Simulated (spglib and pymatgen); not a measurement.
Total pair distribution g(r) of the ideal crystal, all pairs weighted alike, broadened by a Gaussian of σ = 0.08 Å:

```
r (Å) | g(r)
      2.2 |  0.00
      2.3 |  0.03
      2.4 | ### 0.43
      2.5 | ########## 1.36
      2.6 | ######### 1.26
      2.7 | ##### 0.62
      2.8 | # 0.13
      2.9 |  0.01
      3.0 |  0.00
      3.1 |  0.00
      3.2 |  0.04
      3.3 | ##### 0.61
      3.4 | ################# 2.30
      3.5 | ########################## 3.48
      3.6 | ############################## 3.99
      3.7 | #################### 2.66
      3.8 | ########### 1.45
      3.9 | ###### 0.85
      4.0 | ####### 0.89
      4.1 | ########## 1.28
      4.2 | ####### 0.90
      4.3 | ####### 0.99
      4.4 | ############### 1.99
      4.5 | ############# 1.71
      4.6 | #### 0.52
      4.7 | # 0.13
      4.8 | # 0.12
      4.9 | # 0.17
      5.0 |  0.07
      5.1 | # 0.15
      5.2 | ##### 0.72
      5.3 | ###### 0.79
      5.4 | ### 0.43
      5.5 | ####### 0.92
      5.6 | ########## 1.32
      5.7 | ############# 1.71
      5.8 | ########### 1.52
      5.9 | ##### 0.65
      6.0 | ## 0.27
```

Q: To which candidate does the pair distribution belong?
A) Ba10Al3Ge7, P6₃/mcm (No. 193), a = b = 9.8784 Å, c = 16.6407 Å, α = β = 90.00°, γ = 120.00°
B) Sr2Al7Ge, P4mm (No. 99), a = b = 4.4731 Å, c = 11.0878 Å, α = β = γ = 90.00°
C) BaGeS3, P2₁/c (No. 14), a = 15.5562 Å, b = 5.8041 Å, c = 13.4896 Å, α = γ = 90.00°, β = 115.43°
D) Ba2Ge2Se5, Pnma (No. 62), a = 12.7903 Å, b = 9.2480 Å, c = 9.3170 Å, α = β = γ = 90.00°

A: A, Ba10Al3Ge7, P6₃/mcm (No. 193), a = b = 9.8784 Å, c = 16.6407 Å, α = β = 90.00°, γ = 120.00°

Other candidates: Ba2Ge2Se5, DFT-relaxed, Materials Project mp-18335; BaGeS3, DFT-relaxed, Materials Project mp-1195469; Sr2Al7Ge, DFT-relaxed, Materials Project mp-1218856.

The structure is the DFT-relaxed one (GGA, GGA+U or r2SCAN) of Materials Project entry mp-27568. By spglib and pymatgen, symprec 0.01 Å.
